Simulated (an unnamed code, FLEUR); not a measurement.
A FLEUR input for a self-consistent single point of BiSb (P1, 2 atoms in the cell) (DFT, LDA (Vosko-Wilk-Nusair), all-electron FLAPW (FLEUR), scalar-relativistic valence):

Input of the input generator:

```
scf BiSb
&input film=f /
4.1229460090 2.3803839882 7.3617059082
-4.1229460090 2.3803839882 7.3617059082
0.0000000000 -4.7607679763 7.3617059082
1.0
1.0 1.0 1.0

2
51 0.7503360000 0.7998820000 0.7750690000
83 0.2496510000 0.2001050000 0.2249180000

&comp jspins=1 /
&exco xctyp='vwn' /
&kpt div1=6 div2=6 div3=6 gamma=t /
&end /
```

```xml
<?xml version="1.0" encoding="UTF-8" standalone="no"?>
<fleurInput fleurInputVersion="0.39">
   <comment>
      scf BiSb                                                                                            
   </comment>
   <calculationSetup>
      <cutoffs Kmax="4.1" Gmax="14.3" GmaxXC="14.3" numbands="0"/>
      <scfLoop itmax="60" minDistance="0.00001" maxIterBroyd="99" imix="Anderson" alpha="0.05" precondParam="0.0" spinf="2.0"/>
      <coreElectrons ctail="T" frcor="F" kcrel="0" coretail_lmax="0"/>
      <xcFunctional name="vwn" relativisticCorrections="F"/>
      <magnetism jspins="1"/>
      <soc l_soc="F" theta="0.0" phi="0.0" spav="F"/>
      <expertModes spex="0" secvar="F"/>
      <geometryOptimization l_f="T" forcealpha="1.0" forcemix="BFGS" epsdisp="0.00001" epsforce="0.00001"/>
      <ldaU l_linMix="F" mixParam="0.05" spinf="1.0"/>
   </calculationSetup>
   <cell>
      <bzIntegration valenceElectrons="30.0" mode="gauss" fermiSmearingEnergy="0.00999582">
         <kPointListSelection listName="default-1"/>
         <!-- k-points included here -->
         <xi:include xmlns:xi="http://www.w3.org/2001/XInclude" href="kpts.xml"> </xi:include>
      </bzIntegration>
      <!-- symmetry operations included here -->
      <xi:include xmlns:xi="http://www.w3.org/2001/XInclude" href="sym.xml"> </xi:include>
      <bulkLattice scale="1.0">
         <bravaisMatrix>
            <row-1>    4.1229460089999996     2.3803839882000002     7.3617059082000003</row-1>
            <row-2>   -4.1229460089999996     2.3803839882000002     7.3617059082000003</row-2>
            <row-3>    0.0000000000000000    -4.7607679763000004     7.3617059082000003</row-3>
         </bravaisMatrix>
      </bulkLattice>
   </cell>
   <atomSpecies>
      <species name="Antimony (Sb)" element="Sb" atomicNumber="51">
         <mtSphere radius="2.43" gridPoints="839" logIncrement="0.015"/>
         <atomicCutoffs lmax="10" lnonsphr="8"/>
         <electronConfig flipSpins="F">
            <coreConfig>(1s1/2) (2s1/2) (2p1/2) (2p3/2) (3s1/2) (3p1/2) (3p3/2) (4s1/2) (3d3/2) (3d5/2) (4p1/2) (4p3/2)</coreConfig>
            <valenceConfig>(5s1/2) (4d3/2) (4d5/2) (5p1/2) (5p3/2)</valenceConfig>
            <stateOccupation state="(5p1/2)" spinUp="0.5" spinDown="0.5"/>
            <stateOccupation state="(5p3/2)" spinUp="1.0" spinDown="1.0"/>
         </electronConfig>
         <energyParameters s="5" p="5" d="5" f="4"/>
         <lo type="SCLO" l="2" n="4" eDeriv="0"/>
      </species>
      <species name="Bismuth (Bi)" element="Bi" atomicNumber="83">
         <mtSphere radius="2.43" gridPoints="839" logIncrement="0.016"/>
         <atomicCutoffs lmax="10" lnonsphr="8"/>
         <electronConfig flipSpins="F">
            <coreConfig>(1s1/2) (2s1/2) (2p1/2) (2p3/2) (3s1/2) (3p1/2) (3p3/2) (4s1/2) (3d3/2) (3d5/2) (4p1/2) (4p3/2) (5s1/2) (4d3/2) (4d5/2) (5p1/2) (5p3/2) (4f5/2) (4f7/2)</coreConfig>
            <valenceConfig>(6s1/2) (5d3/2) (5d5/2) (6p1/2) (6p3/2)</valenceConfig>
            <stateOccupation state="(6p1/2)" spinUp="0.5" spinDown="0.5"/>
            <stateOccupation state="(6p3/2)" spinUp="1.0" spinDown="1.0"/>
         </electronConfig>
         <energyParameters s="6" p="6" d="6" f="5"/>
         <lo type="SCLO" l="2" n="5" eDeriv="0"/>
      </species>
   </atomSpecies>
   <atomGroups>
      <atomGroup species="Antimony (Sb)">
         <relPos label="                   1">-.2496640000 -.2001180000 -.2249310000</relPos>
         <force calculate="T" relaxXYZ="TTT"/>
      </atomGroup>
      <atomGroup species="Bismuth (Bi)">
         <relPos label="                   2">.2496510000 .2001050000 .2249180000</relPos>
         <force calculate="T" relaxXYZ="TTT"/>
      </atomGroup>
   </atomGroups>
   <output dos="F" band="F" slice="F">
      <checks vchk="F" cdinf="F"/>
      <bandDOS minEnergy="-.5*Htr" maxEnergy="0.5*Htr" sigma="0.015" storeEVData="T"/>
      <vacuumDOS vacdos="F" integ="F" star="F" nstars="0" locx1="0.0" locy1="0.0" locx2="0.0" locy2="0.0" nstm="0" tworkf="0.0"/>
      <unfoldingBand unfoldBand="F" supercellX="1" supercellY="1" supercellZ="1"/>
      <plotting iplot="0" polar="F">
         <plot TwoD="T" vec1="  1.0  0.0  0.0" vec2="  0.0  1.0  0.0" vec3="  0.0  0.0  1.0" zero="  0.0  0.0  0.0" file="plot"/>
      </plotting>
      <chargeDensitySlicing numkpt="0" minEigenval="0.0" maxEigenval="0.0" nnne="0" pallst="F"/>
      <specialOutput eonly="F"/>
      <magneticCircularDichroism mcd="F" energyLo="-10.0" energyUp="0.0"/>
   </output>
  <!-- We include the file relax.xml here to enable relaxations (see documentation) -->
  <xi:include xmlns:xi="http://www.w3.org/2001/XInclude" href="relax.xml"> <xi:fallback/> </xi:include>
</fleurInput>
```

Q: Give the unnamed-code input for the same structure, mesh, smearing and functional.

A: This is the input that was run; spellings and numerical settings could be chosen otherwise.

Input for the unnamed code:
```yaml
crystal:
  lattice:
    - [2.181769, 1.259645, 3.895647]
    - [-2.181769, 1.259645, 3.895647]
    - [0.000000, -2.519290, 3.895647]
  atoms:
    - { symbol: Sb, position_ang: [-0.108098, 0.000101, 9.058497] }
    - { symbol: Bi, position_ang: [0.108098, -0.000101, 2.628292] }
kpoints:
  mp_grid: { grid: [6, 6, 6] }
hamiltonian:
  xc: lda
  pseudopotentials: { paw: { folder: ./paw }, kind: paw }
scf:
  occupations: { method: gaussian, width: 0.272 eV }
output:
  forces: true
  eigenvalues: true
  stress: true
```

Basis settings and potentials, where a program has them, do not carry over. This input uses DFT, LDA (PW92), plane waves, PAW files made with PBE. LDA parametrisations can differ slightly between programs.

The starting cell comes from a database of computed structures (which also holds hypothetical and non-ambient phases and stackings), without a prior relaxation at this level. Its atoms were displaced at random from the sites of space group no. 160. For this run, on top of that: lattice scaled by 0.98.
